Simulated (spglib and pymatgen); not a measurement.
Space group P-1 (No. 2); a = 6.703 Å, b = 10.451 Å, c = 13.542 Å, α = 91.57°, β = 90.04°, γ = 90.23°

```
atom  site  symmetry       x       y       z
----  ----  --------  ------  ------  ------
Na      2i         1  0.7446  0.1285  0.4837
Na      2i         1  0.2800  0.1095  0.2739
Na      2i         1  0.7315  0.3862  0.2336
Na      2i         1  0.2541  0.3602  0.0200
Na      2i         1  0.4822  0.6231  0.3663
Na      2i         1  0.4780  0.8604  0.1243
Na      2i         1  0.1462  0.6265  0.1784
In      2i         1  0.1277  0.1563  0.6953
In      2i         1  0.1372  0.3824  0.4346
In      2i         1  0.8651  0.1118  0.0739
Se      2i         1  0.2583  0.1674  0.5091
Se      2i         1  0.7464  0.0750  0.2560
Se      2i         1  0.7460  0.3320  0.0229
Se      2i         1  0.2508  0.8419  0.3064
Se      2i         1  0.2507  0.0771  0.0477
Se      2i         1  0.2735  0.3378  0.8041
Se      2i         1  0.2496  0.5817  0.5471
Se      2i         1  0.2619  0.3863  0.2572
```

Question: Expand the sites to the full conventional cell.

Answer: 36 atoms, in fractional coordinates:

| atom | x | y | z |
|---|---|---|---|
| Na | 0.2554 | 0.8715 | 0.5163 |
| Na | 0.7446 | 0.1285 | 0.4837 |
| Na | 0.2800 | 0.1095 | 0.2739 |
| Na | 0.7200 | 0.8905 | 0.7261 |
| Na | 0.2685 | 0.6138 | 0.7664 |
| Na | 0.7315 | 0.3862 | 0.2336 |
| Na | 0.2541 | 0.3602 | 0.0200 |
| Na | 0.7459 | 0.6398 | 0.9800 |
| Na | 0.4822 | 0.6231 | 0.3663 |
| Na | 0.5178 | 0.3769 | 0.6337 |
| Na | 0.4780 | 0.8604 | 0.1243 |
| Na | 0.5220 | 0.1396 | 0.8757 |
| Na | 0.1462 | 0.6265 | 0.1784 |
| Na | 0.8538 | 0.3735 | 0.8216 |
| In | 0.1277 | 0.1563 | 0.6953 |
| In | 0.8723 | 0.8437 | 0.3047 |
| In | 0.1372 | 0.3824 | 0.4346 |
| In | 0.8628 | 0.6176 | 0.5654 |
| In | 0.1349 | 0.8882 | 0.9261 |
| In | 0.8651 | 0.1118 | 0.0739 |
| Se | 0.2583 | 0.1674 | 0.5091 |
| Se | 0.7417 | 0.8326 | 0.4909 |
| Se | 0.2536 | 0.9250 | 0.7440 |
| Se | 0.7464 | 0.0750 | 0.2560 |
| Se | 0.2540 | 0.6680 | 0.9771 |
| Se | 0.7460 | 0.3320 | 0.0229 |
| Se | 0.2508 | 0.8419 | 0.3064 |
| Se | 0.7492 | 0.1581 | 0.6936 |
| Se | 0.2507 | 0.0771 | 0.0477 |
| Se | 0.7493 | 0.9229 | 0.9523 |
| Se | 0.2735 | 0.3378 | 0.8041 |
| Se | 0.7265 | 0.6622 | 0.1959 |
| Se | 0.2496 | 0.5817 | 0.5471 |
| Se | 0.7504 | 0.4183 | 0.4529 |
| Se | 0.2619 | 0.3863 | 0.2572 |
| Se | 0.7381 | 0.6137 | 0.7428 |

Coordinates from mp-541689 of the Materials Project (computed, not measured). Analysis: spglib and pymatgen, 0.01 Å.
